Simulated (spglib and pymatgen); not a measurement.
A powder of Ba$_{2}$Zn$_{2}$Cr$_{7}$Ga$_{2}$(SnO$_{11}$)$_{2}$ is trigonal.

Simulated powder pattern, Ag Kα, λ = 0.560885 Å (kinematic, ideal powder, no thermal factors, no anomalous dispersion; the 18 strongest lines at most, above 1 %, up to 2θ = 30°):

| 2θ (°) | I/Imax (%) |
|---|---|
| 10.78 | 69 |
| 10.85 | 100 |
| 11.01 | 19 |
| 12.65 | 12 |
| 12.68 | 54 |
| 13.23 | 17 |
| 14.14 | 25 |
| 15.32 | 12 |
| 16.72 | 16 |
| 18.73 | 16 |
| 18.77 | 47 |
| 18.89 | 12 |
| 19.90 | 15 |
| 19.99 | 31 |
| 21.66 | 41 |
| 21.80 | 18 |
| 24.29 | 20 |
| 28.81 | 12 |

Problem. What lattice and cell parameters give these lines?

Solution. Centring P, a = 5.969 Å, b = 5.969 Å, c = 14.490 Å, α = 90.00°, β = 90.00°, γ = 120.00°. Lines: 10.78° (1 1 -2 0), 10.85° (1 0 -1 4)+(0 1 -1 4), 11.01° (1 1 -2 1), 12.65° (0 2 -2 1)+(2 0 -2 1), 12.68° (1 1 -2 3), 13.23° (0 2 -2 2)+(2 0 -2 2), 14.14° (0 2 -2 3)+(2 0 -2 3), 15.32° (2 0 -2 4)+(0 2 -2 4), 16.72° (0 2 -2 5)+(2 0 -2 5), 18.73° (3 0 -3 0), 18.77° (2 1 -3 4)+(1 2 -3 4), 18.89° (1 0 -1 8)+(0 1 -1 8), 19.90° (0 3 -3 3)+(3 0 -3 3), 19.99° (0 2 -2 7)+(2 0 -2 7), 21.66° (2 2 -4 0), 21.80° (2 0 -2 8)+(0 2 -2 8), 24.29° (1 3 -4 4)+(3 1 -4 4), 28.81° (3 2 -5 4)+(2 3 -5 4). The structure behind the pattern has space group P-3m1 (No. 164); the lines alone need not fix it.

Structure: Materials Project mp-1214629, relaxed with DFT. (spglib and pymatgen; tolerance 0.01 Å.)
